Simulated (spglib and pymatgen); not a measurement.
Simulated powder pattern, Fe Kα, λ = 1.93735 Å (kinematic, ideal powder, no thermal factors, no anomalous dispersion; the 14 strongest lines at most, above 1 %, up to 2θ = 90°):

```csv
2θ (°),I/Imax (%)
16.82,72
34.02,36
37.09,12
38.44,48
43.41,100
43.45,50
60.11,14
60.14,29
65.96,16
66.00,33
70.90,8.6
71.61,9.2
76.34,13
82.34,22
```

Problem. To which candidate does the pattern belong?
(A) NiPSe3, C2/m (No. 12), a = 6.1604 Å, b = 10.6768 Å, c = 6.9323 Å, α = γ = 90.00°, β = 107.18°
(B) NiPS3, C2/m (No. 12), a = 5.8195 Å, b = 10.0840 Å, c = 6.8960 Å, α = γ = 90.00°, β = 106.22°
(C) NiSeO3, Pnma (No. 62), a = 5.8723 Å, b = 7.4979 Å, c = 4.9412 Å, α = β = γ = 90.00°

Solution. A, NiPSe3, C2/m (No. 12), a = 6.1604 Å, b = 10.6768 Å, c = 6.9323 Å, α = γ = 90.00°, β = 107.18°

Other candidates: NiPS3, DFT-relaxed, Materials Project mp-676040; NiSeO3, DFT-relaxed, Materials Project mp-20460.

Coordinates from mp-1079754 of the Materials Project (computed, not measured). (spglib and pymatgen; tolerance 0.01 Å.)
